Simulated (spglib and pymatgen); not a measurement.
# Rb: one structure

Space group Cmcm (No. 63); a = 5.076 Å, b = 8.889 Å, c = 8.448 Å, α = 90.00°, β = 90.00°, γ = 90.00°

```json
[
 {"atom": "Rb", "site": "4c", "symmetry": "m2m", "x": "0.0000", "y": "0.1603", "z": "0.7500"}
]
```

Question: List the spots of the zero-order Laue zone for the beam along [110].

Answer: one of each Friedel pair, out to 0.53 1/Å (kinematic intensities, thin crystal, no double diffraction; above 0.5 % of the strongest):

```csv
hkl,g (1/Å),d (Å),I (%)
1 -1 0,0.227,4.408,30
002,0.237,4.224,100
1 -1 1,0.256,3.908,64
1 -1 -1,0.256,3.908,64
1 -1 2,0.328,3.050,18
1 -1 -2,0.328,3.050,18
1 -1 3,0.421,2.373,32
1 -1 -3,0.421,2.373,32
2 -2 0,0.454,2.204,7.2
2 -2 1,0.469,2.133,30
2 -2 -1,0.469,2.133,30
004,0.473,2.112,36
2 -2 2,0.512,1.954,5.7
2 -2 -2,0.512,1.954,5.7
1 -1 4,0.525,1.905,8.4
1 -1 -4,0.525,1.905,8.4
```

Coordinates from mp-975204 of the Materials Project (computed, not measured). Analysis: spglib and pymatgen, 0.01 Å.
